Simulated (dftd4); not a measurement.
C7H15Te, charge +1, singlet, geometry from GFN2-xTB (a state made from the parent by changing its charge); dftd4 with D4 for pbe0.

Here is a job for dftd4.
```
$ dftd4 mol.xyz --func pbe0 --charge 1 --json dftd4.json --noedisp --grad

# file mol.xyz
23

C      1.61775775     2.04763322    -0.00130895
C      1.76509846     0.59144349     0.13791622
C      3.13143547     0.07015454     0.31152454
Te     0.26328556    -0.77052176     0.07633651
C     -1.69718349     0.35094050    -0.18245205
C     -1.63320134     1.22684012    -1.41776320
C     -2.68121522    -0.79447600    -0.36754900
C     -1.99422934     1.13310199     1.08174803
H      0.67737352     2.41867883     0.39960791
H      1.63951672     2.30553970    -1.06512202
H      2.44980555     2.57348427     0.46520998
H      3.79642204     0.48974127    -0.44721595
H      3.53078659     0.40921877     1.27220879
H      3.18104701    -1.01799004     0.28037633
H     -1.33898655     0.65510504    -2.29657466
H     -0.95489552     2.06702374    -1.29500668
H     -2.62698673     1.63184551    -1.60593413
H     -2.68701596    -1.46035209     0.49632319
H     -3.68616737    -0.39040142    -0.48094845
H     -2.45266194    -1.37563467    -1.26138106
H     -2.97675157     1.59352183     0.98409765
H     -2.01787836     0.48292223     1.95468922
H     -1.27523044     1.93060152     1.25747789
```

What the program printed (banner, timings and long lists left out):

```
                    ____  _____ _____     ____  _  _
      -------------|  _ \|  ___|_   _|---|  _ \| || |------------
     |             | | | | |_    | | ___ | | | | || |_           |
     |             | |_| |  _|   | ||___|| |_| |__   _|          |
     |             |____/|_|     |_|     |____/   |_|            |
     |             ===================================           |
     |            E. Caldeweyher, S. Ehlert & S. Grimme          |
     |          Mulliken Center for Theoretical Chemistry        |
     |                    University of Bonn                     |
      -----------------------------------------------------------

Rational (Becke-Johnson) damping: pbe0-D4-ATM
---------------------
  s6         1.0000
  s8         1.2007
  s9         1.0000
  a1         0.4009
  a2         5.0293
 alp        16.0000
--------------------

Dispersion energy:      -1.9132459426537E-02 Eh

Gradient norm:           1.2390961607552E-03 Eh/a0
--------------------------------------------------
     #    Z           dE/dx      dE/dy      dE/dz
--------------------------------------------------
     1    6 C     2.814E-04  3.003E-04 -1.281E-07
     2    6 C     3.878E-04 -1.951E-05  4.038E-05
     3    6 C     2.695E-04 -6.265E-05  3.477E-05
     4   52 Te    2.073E-04 -6.492E-04  6.452E-05
     5    6 C    -2.381E-04 -5.539E-05 -1.799E-05
     6    6 C    -2.250E-04  1.435E-04 -2.870E-04
     7    6 C    -2.461E-04 -1.854E-04 -3.926E-05
     8    6 C    -2.695E-04  1.281E-04  2.475E-04
     9    1 H     9.189E-05  1.216E-04  2.616E-05
    10    1 H     9.046E-05  1.019E-04 -3.679E-05
    11    1 H     5.953E-05  7.803E-05  9.559E-06
    12    1 H     8.321E-05 -5.635E-06 -5.172E-06
    13    1 H     8.129E-05 -7.198E-06  2.791E-05
    14    1 H     5.869E-05 -3.187E-05  6.932E-06
    15    1 H    -4.981E-05  1.904E-05 -1.209E-04
    16    1 H    -6.290E-05  9.050E-05 -9.741E-05
    17    1 H    -6.723E-05  5.801E-05 -7.692E-05
    18    1 H    -6.305E-05 -7.039E-05  1.389E-05
    19    1 H    -9.715E-05 -3.537E-05 -1.463E-05
    20    1 H    -5.901E-05 -6.908E-05 -3.680E-05
    21    1 H    -8.062E-05  5.555E-05  6.070E-05
    22    1 H    -6.529E-05  1.619E-05  1.008E-04
    23    1 H    -8.722E-05  7.887E-05  9.980E-05
--------------------------------------------------

Virial:
--------------------------------------------------
      component           x          y          z
--------------------------------------------------
          x       1.249E-02  7.634E-04  8.353E-04
          y       7.634E-04  5.782E-03 -1.841E-04
          z       8.353E-04 -1.841E-04  3.359E-03
--------------------------------------------------

[Info] Dispersion results written to 'dftd4.txt'
[Info] JSON dump of results written to 'dftd4.json'
```
